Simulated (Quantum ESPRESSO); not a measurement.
Rb3ScBr6, space group Fm-3m (No. 225):

```
Rb3ScBr6
1.0
    0.00000     5.91078     5.91078
    5.91078     0.00000     5.91078
    5.91078     5.91078     0.00000
Rb Sc Br
3 1 6
Direct
  0.75000   0.75000   0.75000
  0.25000   0.25000   0.25000
  0.50000   0.50000   0.50000
  0.00000   0.00000   0.00000
  0.77506   0.22494   0.22494
  0.22494   0.77506   0.77506
  0.22494   0.77506   0.22494
  0.77506   0.22494   0.77506
  0.22494   0.22494   0.77506
  0.77506   0.77506   0.22494
```
The geometry is a computed Materials Project entry, not a measured one. It is Rb3ScBr6 in Fm-3m; whether this form has been observed was not checked. Stability against distortions was not tested. The run has no spin polarisation.

| site | Wyckoff letter | site symmetry |
|---|---|---|
| Rb1 | c | -43m |
| Rb2 | b | m-3m |
| Sc | a | m-3m |
| Br | e | 4mm |

Cores are frozen. Against all-electron runs on small test molecules, this scheme's |Vzz| missed by −5 % on Br.

Question: Where does symmetry force the field gradient to vanish or to be axial, and what does PBE PAW (JTH datasets; density from pw.x of a modified build of Quantum ESPRESSO, gradients reconstructed from it by a script) give?

Answer: 
| site | by symmetry | Vzz (a.u.) | η_Q |
|---|---|---|---|
| Rb1 | vanishes (cubic site) | 0 | – |
| Rb2 | vanishes (cubic site) | 0 | – |
| Sc | vanishes (cubic site) | 0 | – |
| Br | axial, η = 0 (an axis of order 3 or more) | 1.130 | 0.00 |
